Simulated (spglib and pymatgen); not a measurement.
**Cu(PtS2)2: a form to analyse**

This cell was written in a non-standard basis with a shifted origin.

```
Cu(PtS2)2
1.0
    2.71879     6.93133    -5.80104
   -6.23296     0.00000     0.00000
    0.00000     6.93133     0.00000
Cu Pt S
2 4 8
Direct
  0.03422   0.54702   0.72178
  0.74678   0.86532   0.00922
  0.39050   0.70617   0.86550
  0.89050   0.20617   0.36550
  0.39050   0.20617   0.11721
  0.39050   0.20617   0.61379
  0.60823   0.46865   0.64777
  0.17277   0.94369   0.08323
  0.15972   0.42338   0.32869
  0.62128   0.98896   0.40231
  0.15972   0.42338   0.86387
  0.63570   0.45871   0.12030
  0.14530   0.95363   0.61070
  0.62128   0.98896   0.86713
```

### Question
Reduce this cell to its standard setting and name the space group.

### Answer
Monoclinic, point group 2/m, Pearson symbol mP14; the primitive cell holds 14 atoms. Sites, in one of the equivalent choices of origin:

Space group P2/m (No. 10); a = 6.2330 Å, b = 6.9313 Å, c = 6.4065 Å, α = 90.00°, β = 115.11°, γ = 90.00°

```
atom  site  symmetry       x       y       z
----  ----  --------  ------  ------  ------
Cu      2m         m  0.3408  0.0000  0.6437
Pt      2i         2  0.0000  0.2483  0.0000
Pt      1f       2/m  0.0000  0.5000  0.5000
Pt      1e       2/m  0.5000  0.5000  0.0000
S       2m         m  0.2525  0.0000  0.2452
S       2n         m  0.2625  0.5000  0.2177
S       4o         1  0.2172  0.2676  0.7692
```

The structure is the DFT-relaxed one (GGA, GGA+U or r2SCAN) of Materials Project entry mp-28888. (spglib and pymatgen; tolerance 0.01 Å.)
